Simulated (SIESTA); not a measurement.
SIESTA run on a (111) slab of ZrO2 (cut from a parent of space group no. 225; 6 atoms in the cell): self-consistent single point.

Level of theory: GGA PBE, numerical atomic orbitals TZP, PseudoDojo PBE standard norm-conserving potentials (rewritten from UPF to PSML) in SIESTA.

The change in words: vacuum of 4 angstrom (first run: 14 Å). Reference geometry:
```
CELL_PARAMETERS angstrom
      3.61717     0.00000     0.00000
      1.80859     3.13256     0.00000
      0.00000     0.00000    18.43010
ATOMIC_POSITIONS crystal
  O  0.33333 0.33333 0.37981
  O  0.00000 0.00000 0.45994
  O  0.66667 0.66667 0.54006
  O  0.33333 0.33333 0.62019
  Zr 0.66667 0.66667 0.41987
  Zr 0.00000 0.00000 0.58012
```

Reference input (self-consistent single point, DFT, GGA PBE, numerical atomic orbitals TZP, PseudoDojo PBE standard norm-conserving potentials (rewritten from UPF to PSML)): XC.functional = GGA; XC.authors = PBE; potentials = PseudoDojo PBE standard; PAO.BasisSize = TZP; PAO.EnergyShift = 0.01 Ry; MeshCutoff = 300 Ry; kgrid.MonkhorstPack = 4 4 1; OccupationFunction = FD; ElectronicTemperature = 0.01 eV; MaxSCFIterations = 150; SCF.Mixer.Method = Pulay; SCF.Mixer.Weight = 0.2. This run's input differs from it in these lines:

```diff
@@ -14,3 +14,3 @@
      3.417730323    5.919682359    0.000000000
-     0.000000000    0.000000000   34.827837670
+     0.000000000    0.000000000   15.930610439
 %endblock LatticeVectors
@@ -18,8 +18,8 @@
 %block AtomicCoordinatesAndAtomicSpecies
-     1.808582858    1.044185956    6.999990812  1
-     0.000000000    0.000000000    8.476702414  1
-     3.617171142    2.088375044    9.953395586  1
-     1.808582858    1.044185956   11.430107188  1
-     3.617171142    2.088375044    7.738300538  2
-     0.000000000    0.000000000   10.691686882  2
+     1.808582858    1.044185956    2.000002870  1
+     0.000000000    0.000000000    3.476714720  1
+     3.617171142    2.088375044    4.953401280  1
+     1.808582858    1.044185956    6.430113130  1
+     3.617171142    2.088375044    2.738312430  2
+     0.000000000    0.000000000    5.691693979  2
 %endblock AtomicCoordinatesAndAtomicSpecies
```

Log, with long lists cut:

```
        iscf     Eharris(eV)        E_KS(eV)     FreeEng(eV)     dDmax    Ef(eV) dHmax(eV)
   scf:    1    -4528.151804    -4549.292624    -4549.292624  1.803102 -4.909292 10.411863
   scf:    2    -4567.678134    -4560.129033    -4560.129033  0.225048 -6.005562  4.139643
   scf:    3    -4562.480128    -4562.283861    -4562.283861  0.169597 -3.965251  1.075809
   scf:    4    -4562.119736    -4562.293800    -4562.293800  0.044228 -4.060579  1.001099
   scf:    5    -4553.959095    -4559.584974    -4559.584974  0.192249 -5.244078  4.837933
   [... 6 lines left out ...]
   scf:   12    -4562.398158    -4562.398157    -4562.398157  0.000076 -4.360797  0.000168
   scf:   13    -4562.398157    -4562.398157    -4562.398157  0.000017 -4.360777  0.000183
   scf:   14    -4562.398157    -4562.398157    -4562.398157  0.000012 -4.360849  0.000017
   scf:   15    -4562.398157    -4562.398157    -4562.398157  0.000001 -4.360851  0.000008
SCF Convergence by DM+H criterion
max |DM_out - DM_in|         :     0.0000013173
max |H_out - H_in|      (eV) :     0.0000079250
SCF cycle converged after 15 iterations

Using DM_out to compute the final energy and forces

siesta: E_KS(eV) =            -4562.3982

siesta: E_KS - E_eggbox =     -4562.3982

siesta: Atomic forces (eV/Ang):
     1   -0.000060   -0.000033   -0.546918
     2    0.000187    0.000110    0.792316
     3   -0.000216   -0.000127   -0.793625
     4    0.000087    0.000049    0.546381
     5    0.000064    0.000035    1.009998
     6   -0.000061   -0.000034   -1.008127
   Tot    0.000001   -0.000000    0.000026
   Max    1.009998
   Res    0.464977    sqrt( Sum f_i^2 / 3N )
   Max    1.009998    constrained

   [... lines left out ...]
siesta: FreeEng =     -4562.398157
siesta: Cell volume =         95.521666 Ang**3
siesta:        -101.05333946        -91.38054204  kBar
   [... lines left out ...]

              0.017   0.141   0.017   0.064  -0.095  -0.019  -0.147  -0.019

             -0.095

mulliken: Qtot =       48.000

Mulliken Atomic Populations:
Atom #   charge [q] valence [e]  Species
     1    -0.493008    6.493008  O
     2    -0.587427    6.587427  O
     3    -0.587411    6.587411  O
     4    -0.493004    6.493004  O
     5     1.080443   10.919557  Zr
     6     1.080407   10.919593  Zr
 Total     0.000000
```

The run converged in 15 iterations. Against the reference run the free energy falls by 10.0 meV/atom, the largest force goes from 1.090 to 1.010 eV/Å and the gap on the mesh hardly changes (3.505 to 3.502 eV).

The starting cell has typed, rounded lattice constants, without a prior relaxation at this level. The slab is cut from that crystal, and its faces are unrelaxed. Its lattice was rescaled by up to half a per cent. Spin polarisation is off, though cut faces can carry moments; a gap of a slab can lie between surface states. Values carry the incompleteness of an atom-centred basis. Forces in this geometry exceed 1 eV/Å.
